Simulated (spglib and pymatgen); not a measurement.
## CeB2Ir2Rh structure problem

This cell was written in a non-standard basis with a shifted origin.

```
CELL_PARAMETERS angstrom
     -0.08329     6.27053     0.99457
      2.41111    -1.65795    -4.68524
     -2.72174     4.80251     0.15626
ATOMIC_POSITIONS crystal
  B  0.59644 0.26015 0.71769
  B  0.59644 0.59407 0.38553
  Ce 0.59644 0.92711 0.05161
  Ir 0.09644 0.42711 0.05161
  Ir 0.09644 0.92711 0.05161
  Rh 0.09644 0.42711 0.55161
```

Q: Find the space group, the conventional cell and the occupied Wyckoff positions.

A: Orthorhombic, point group mmm, Pearson symbol oS12; the primitive cell holds 6 atoms. Sites, in one of the equivalent choices of origin:

Space group Cmmm (No. 65); a = 5.524 Å, b = 9.564 Å, c = 3.134 Å, α = β = γ = 90.00°

```
atom  site  symmetry       x       y       z
----  ----  --------  ------  ------  ------
Ce      2b       mmm  0.0000  0.5000  0.0000
B       4i       m2m  0.0000  0.1670  0.0000
Ir      4f     ..2/m  0.2500  0.2500  0.5000
Rh      2d       mmm  0.5000  0.5000  0.5000
```

Structure: Materials Project mp-1226636, relaxed with DFT. By spglib and pymatgen, symprec 0.01 Å.
